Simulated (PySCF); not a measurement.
Gas-phase reaction: BH2Cl + BCl + 2 Cl → 2 BHCl2

Energies from PySCF (xtb for GFN2), thermal terms from the rigid-rotor harmonic-oscillator model, ideal gas at 1 bar. † marks an energy on the PBE0/def2-TZVP geometry and frequencies; other levels use their own. MP2 and CCSD(T) freeze the core. 6-31G* has spherical d functions here. Open shells (unrestricted): Cl (multiplicity 2); the rest are closed-shell singlets. GFN2 has no spin-polarisation term. Spin-orbit splitting is ignored; it lowers the true energy and changes the entropy of Cl. B3LYP is the form with VWN-RPA correlation. BH2Cl: computed as isolated molecules; such fragments, hydroxides, amides, oligomers or adducts are transient or little studied in the gas. MP2 isn't extrapolated to the basis-set limit. CCSD(T) isn't extrapolated to the basis-set limit.

| level | ΔH°(298 K), kJ |
|---|---|
| B3LYP/6-31G* | -831 |
| B3LYP/def2-TZVP† | -828 |
| BLYP/def2-TZVP† | (withheld) |
| CCSD(T)/def2-TZVPP† | -821 |
| GFN2-xTB | -811 |
| HF/6-31G* | (withheld) |
| MP2/def2-TZVPP† | -886 |
| PBE0/def2-SVP† | -895 |
| r2SCAN/def2-TZVP† | (withheld) |
| LDA/def2-TZVP† | (withheld) |
| ωB97M-V/def2-TZVP† | -860 |

Q: What belongs in the gaps?

A: 
- BLYP/def2-TZVP†, ΔH°(298 K), kJ: -817
- HF/6-31G*, ΔH°(298 K), kJ: -667
- r2SCAN/def2-TZVP†, ΔH°(298 K), kJ: -885
- LDA/def2-TZVP†, ΔH°(298 K), kJ: -1012
